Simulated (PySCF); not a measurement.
Si(H)2(vinyl)2 (C4H8Si), SMILES C=C[SiH2]C=C. Heavy atoms are numbered as in [SiH2:1]([CH:2]=[CH2:3])[CH:4]=[CH2:5]. Hydrogens are named by the atom that carries them.

Geometry: B3LYP-D3(BJ)/def2-SVP. The values are those of a single conformer.

Method: PySCF with PBE/def2-TZVP.

ESP charges are fitted to the potential on shells at 1.4 to 2.0 van der Waals radii. Atomic charges (e), one atom of each kind:

```
atom        ESP fit  meta-Löwdin  Löwdin
----------  -------  -----------  ------
Si1 (SiH2)     0.24         0.58    0.31
C2 (CH)       -0.18   (withheld)   -0.31
C3 (CH2)      -0.38        -0.22   -0.21
H on Si1      -0.06   (withheld)   -0.02
H on C2        0.15         0.12    0.14
H on C3        0.17   (withheld)    0.12
```

Q: Complete the blanks. (An estimate is asked for; the answer gives what the named calculation found.)

A: 
- C2 (CH), meta-Löwdin: -0.34
- H on Si1, meta-Löwdin: -0.09
- H on C3, meta-Löwdin: 0.12

Computed Mayer and Wiberg (Löwdin basis) orders of the bonds:
```json
[
 {"bond": "Si1–C2", "Mayer": "1.00", "Wiberg": "1.13"},
 {"bond": "C2–C3", "Mayer": "1.93", "Wiberg": "2.22"},
 {"bond": "Si1–C4", "Mayer": "1.00", "Wiberg": "1.13"},
 {"bond": "C4–C5", "Mayer": "1.93", "Wiberg": "2.22"}
]
```
